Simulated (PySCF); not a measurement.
Gas-phase reaction: 2 As + 3 N2H2 ⇌ 2 AsH3 + 3 N2

Computed with PySCF and rigid-rotor harmonic-oscillator thermochemistry at 1 bar. † marks an energy on the PBE0/def2-TZVP geometry and frequencies; other levels use their own. CCSD(T) freezes the core. 6-31G* has spherical d functions here. Open shells (unrestricted): As (multiplicity 4); the rest are closed-shell singlets. B3LYP is the form with VWN-RPA correlation. As: all electrons, no relativistic terms. CCSD(T) isn't extrapolated to the basis-set limit; its ΔH°(298 K) is -1011.2 kJ in def2-SVP and -1042.6 kJ in def2-TZVPP. The harmonic model lacks anharmonicity and excited electronic states, which grow with temperature; levels with a mode under 35 cm⁻¹ are left out.

```json
[
 {"level": "B3LYP/6-31G*", "ΔE electronic, kJ": "-955", "ΔH°(298 K), kJ": "-1015", "ΔS°(298 K), J/K": "18", "ΔG°(1800 K), kJ": "-1071"},
 {"level": "CCSD(T)/def2-SVP†", "ΔE electronic, kJ": "-950", "ΔH°(298 K), kJ": "-1011", "ΔS°(298 K), J/K": "18", "ΔG°(1800 K), kJ": "-1068"},
 {"level": "M06-2X/def2-TZVP†", "ΔE electronic, kJ": "-945", "ΔH°(298 K), kJ": "-1007", "ΔS°(298 K), J/K": "18", "ΔG°(1800 K), kJ": "-1063"},
 {"level": "PBE/def2-SVP", "ΔE electronic, kJ": "-948", "ΔH°(298 K), kJ": "-1005", "ΔS°(298 K), J/K": "18", "ΔG°(1800 K), kJ": "-1061"},
 {"level": "PBE0/def2-QZVP†", "ΔE electronic, kJ": "-915", "ΔH°(298 K), kJ": "-976", "ΔS°(298 K), J/K": "18", "ΔG°(1800 K), kJ": "-1033"},
 {"level": "ωB97M-V/def2-TZVP†", "ΔE electronic, kJ": "-985", "ΔH°(298 K), kJ": "-1046", "ΔS°(298 K), J/K": "18", "ΔG°(1800 K), kJ": "-1103"}
]
```
ΔH° is lowest at ωB97M-V/def2-TZVP† and highest at PBE0/def2-QZVP†. No reference value is set beside these.
